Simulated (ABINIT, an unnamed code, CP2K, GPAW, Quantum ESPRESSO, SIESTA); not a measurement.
**One structure in several programs: Ta3N (P1, 4 atoms in the cell)**

Self-consistent single point, at a second geometry (lattice scaled by 0.98). First geometry:

```yaml
crystal:
  lattice:
    - [3.03222, 0.00000, 0.00000]
    - [-1.51611, 2.62598, 0.00000]
    - [0.00000, 0.00000, 7.52414]
  atoms:
    - { symbol: Ta, position: [0.02740, 0.99407, 0.49389] }
    - { symbol: Ta, position: [0.33016, 0.67042, 0.16700] }
    - { symbol: Ta, position: [0.65330, 0.31095, 0.83413] }
    - { symbol: N, position: [0.98914, 0.02456, 0.00498] }
```

Shared settings, as the unnamed code writes them: kpoints.mp_grid.grid = 8 8 3; scf.occupations.method = fermi_dirac; scf.occupations.width = 0.1 eV. Potentials and cutoffs stand in the table.

```csv
code,model,ΔF from the first geometry (meV/atom),pressure (GPa),largest force (eV/Å),cutoff
Quantum ESPRESSO,"PBEsol, GBRV 1.5 ultrasoft (PBESOL) pseudopotentials",18.5,10.36,2.062,40 Ry
CP2K,"PBEsol, GPW, DZVP-MOLOPT-SR-GTH basis, GTH-PBE potentials (GTH_POTENTIALS)",12.6,10.82,1.987,grid 500 Ry
SIESTA,"GGA PBEsol, numerical atomic orbitals TZP, PseudoDojo PBEsol standard norm-conserving potentials (rewritten from UPF to PSML)",4.5,9.64,2.273,grid 300 Ry
GPAW,"PBEsol, GPAW PAW datasets PBEsol (made by gpaw-setup)",20.2,–,2.059,900 eV
ABINIT,"PBEsol, norm-conserving pseudopotentials (PseudoDojo nc-sr-04 PBEsol standard)",17.5,11.89,2.001,1143 eV
unnamed code,"PBEsol, PAW files made with PBE",18.0,11.91,2.032,420 eV
```

For Quantum ESPRESSO (by 1.7 GPa) the energy change implies a higher mean pressure, against the two pressures, than for the other programs: a sign of finite-basis (Pulay) stress.

Size of the force on each atom (eV/Å): Sizes of forces hide their directions.

| code | Ta1 | Ta2 | Ta3 | N4 |
|---|---|---|---|---|
| Quantum ESPRESSO | 0.824 | 1.574 | 2.040 | 2.062 |
| CP2K | 0.826 | 1.395 | 1.881 | 1.987 |
| SIESTA | 0.802 | 1.857 | 2.273 | 2.108 |
| GPAW | 0.820 | 1.576 | 2.041 | 2.059 |
| ABINIT | 0.820 | 1.494 | 1.964 | 2.001 |
| unnamed code | 0.821 | 1.522 | 1.991 | 2.032 |

A dash marks a value that a program does not give, or that is left out as unsure.

On the unnamed code's run: spin-orbit coupling is off. Spin polarisation is off.

The spread over the programs that give each value: ΔF from the first geometry within 15.7 meV/atom; pressure within 2.27 GPa; largest force within 0.286 eV/Å.

CP2K and SIESTA use small atom-centred bases, whose incompleteness enters pressures, forces and empty levels differently from a plane-wave cutoff. The unnamed code's pressure is given at a fixed set of plane waves, as the other plane-wave codes print theirs; with its correction for the finite basis it is 12.04 GPa. The pressure of GPAW is left out: its cutoff lies under the one at which its stress was checked. In the pressure, Quantum ESPRESSO (by 1.52), CP2K (by 1.07) and SIESTA (by 2.25) lie more than 1 GPa from the median of the plane-wave programs. In the force vectors, CP2K (by 0.158) and SIESTA (by 0.322) lie more than 0.08 eV/Å from the median of the plane-wave programs.

The starting cell comes from a database of computed structures (which also holds hypothetical and non-ambient phases and stackings), without a prior relaxation at this level. Its atoms were displaced at random from the sites of space group no. 164. For this run, on top of that: lattice scaled by 0.98.

Keys are those of the unnamed code.
